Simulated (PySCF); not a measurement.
Gas-phase reaction: HPO2 + H2 ⇌ PH3 + 2 O

Energies from PySCF, thermal terms from the rigid-rotor harmonic-oscillator model, ideal gas at 1 bar. † marks an energy on the PBE0/def2-TZVP geometry and frequencies. MP2 and CCSD(T) freeze the core. Open shells (unrestricted): O (multiplicity 3); the rest are closed-shell singlets. Spin-orbit splitting is ignored; it lowers the true energy and changes the entropy of O. HPO2: computed as isolated molecules; such fragments, hydroxides, amides, oligomers or adducts are transient or little studied in the gas. MP2 isn't extrapolated to the basis-set limit. CCSD(T) isn't extrapolated to the basis-set limit.

BLYP/def2-TZVP† gives ΔH°(298 K) = 980 kJ.

Question: What do LDA/def2-TZVP†, MP2/def2-TZVPP†, CCSD(T)/def2-TZVPP† give?

Answer: LDA/def2-TZVP†: 1177 kJ; MP2/def2-TZVPP†: 1000 kJ; CCSD(T)/def2-TZVPP†: 912 kJ. For scale, ΔH°(298 K) is 980 kJ at this level, 957 kJ at ωB97M-V/def2-TZVP†, and runs from 415 to 1660 kJ over the 20 levels computed.
